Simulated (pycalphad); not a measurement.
CALPHAD calculation (pycalphad, COST 507 light-alloy database (1999)), 1 atm. The database dates from 1999; later assessments differ in places, in temperatures and in the compounds included. Amounts are mole fractions of atoms.

Q: Give the equilibrium state of Sn-53.3Zn (at.%) at 400 K.

A: 
```
T = 400.00 K, P = 101325 Pa, N = 1 mol of atoms
G = -18858 J/mol, H = 2746 J/mol, S = 54.01 J/(mol K)  (SER reference)
chemical potentials (J/mol): Sn -20916, Zn -17055
phase             fraction      x(Sn)      x(Zn)
HCP_ZN              0.5313   8.61e-05     0.9999
BCT_A5              0.4687     0.9962     0.0038
```

Q: Give the equilibrium state of Sn-53.3Zn (at.%) at 600 K.

A: LIQUID, fraction 0.875, with 46.7 Zn at.%; HCP_ZN, fraction 0.125, with 99.82 Zn at.%.

HCP_ZN is hcp (Zn); BCT_A5 is bct (Sn).
